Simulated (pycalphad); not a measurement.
Computed with pycalphad from the COST 507 light-alloy database (1999), at 1 atm. These are 1990s assessments: newer ones move some temperatures and phases. Amounts are mole fractions of atoms. Diffusion is slow at the low end, where real alloys seldom reach equilibrium.

Task: Give the equilibrium state of Mg-47.6Cu (at.%) at 127 °C.

Result: 
```
T = 400.00 K, P = 101325 Pa, N = 1 mol of atoms
G = -23740 J/mol, H = -7607 J/mol, S = 40.33 J/(mol K)  (SER reference)
chemical potentials (J/mol): Mg -20665, Cu -27126
phase             fraction      x(Mg)      x(Cu)
CUMG2               0.5715     0.6667     0.3333
LAVES_C15           0.4285     0.3337     0.6663
```

Task: Give the equilibrium state of Mg-47.6Cu (at.%) at 627 °C.

Result: 
```
T = 900.00 K, P = 101325 Pa, N = 1 mol of atoms
G = -50977 J/mol, H = 16755 J/mol, S = 75.26 J/(mol K)  (SER reference)
chemical potentials (J/mol): Mg -48982, Cu -53174
phase             fraction      x(Mg)      x(Cu)
LIQUID              0.8896     0.5455     0.4545
LAVES_C15           0.1104     0.3506     0.6494
```

Database names, with the compositions (at.%) that they take in these runs: LAVES_C15: Cu 65-67 Mg 33-35; CUMG2: Mg 67 Cu 33.
